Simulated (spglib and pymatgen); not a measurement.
# Li$_{2}$Mg in R32

Space group R32, hexagonal axes (No. 155); a = 5.2990 Å, b = 5.2990 Å, c = 15.2308 Å, α = 90.00°, β = 90.00°, γ = 120.00°

```json
[
 {"atom": "Li", "site": "9d", "symmetry": ".2", "x": "0.3320", "y": "0.3320", "z": "0.0000"},
 {"atom": "Li", "site": "3b", "symmetry": "32", "x": "0.0000", "y": "0.0000", "z": "0.5000"},
 {"atom": "Mg", "site": "6c", "symmetry": "3.", "x": "0.0000", "y": "0.0000", "z": "0.1671"}
]
```

### Question
Expand the sites to the full conventional cell.

### Answer
18 atoms, in fractional coordinates:

```json
[
 {"atom": "Li", "x": "0.0000", "y": "0.6680", "z": "0.0000"},
 {"atom": "Li", "x": "0.0013", "y": "0.6667", "z": "0.6667"},
 {"atom": "Li", "x": "0.3320", "y": "0.3320", "z": "0.0000"},
 {"atom": "Li", "x": "0.3333", "y": "0.3347", "z": "0.6667"},
 {"atom": "Li", "x": "0.3347", "y": "0.3333", "z": "0.3333"},
 {"atom": "Li", "x": "0.6653", "y": "0.9987", "z": "0.6667"},
 {"atom": "Li", "x": "0.6667", "y": "0.0013", "z": "0.3333"},
 {"atom": "Li", "x": "0.6680", "y": "0.0000", "z": "0.0000"},
 {"atom": "Li", "x": "0.9987", "y": "0.6653", "z": "0.3333"},
 {"atom": "Li", "x": "0.0000", "y": "0.0000", "z": "0.5000"},
 {"atom": "Li", "x": "0.3333", "y": "0.6667", "z": "0.1667"},
 {"atom": "Li", "x": "0.6667", "y": "0.3333", "z": "0.8333"},
 {"atom": "Mg", "x": "0.0000", "y": "0.0000", "z": "0.1671"},
 {"atom": "Mg", "x": "0.0000", "y": "0.0000", "z": "0.8329"},
 {"atom": "Mg", "x": "0.3333", "y": "0.6667", "z": "0.4996"},
 {"atom": "Mg", "x": "0.3333", "y": "0.6667", "z": "0.8338"},
 {"atom": "Mg", "x": "0.6667", "y": "0.3333", "z": "0.1662"},
 {"atom": "Mg", "x": "0.6667", "y": "0.3333", "z": "0.5004"}
]
```

Structure: Materials Project mp-976885, relaxed with DFT. Worked out with spglib and pymatgen to 0.01 Å.
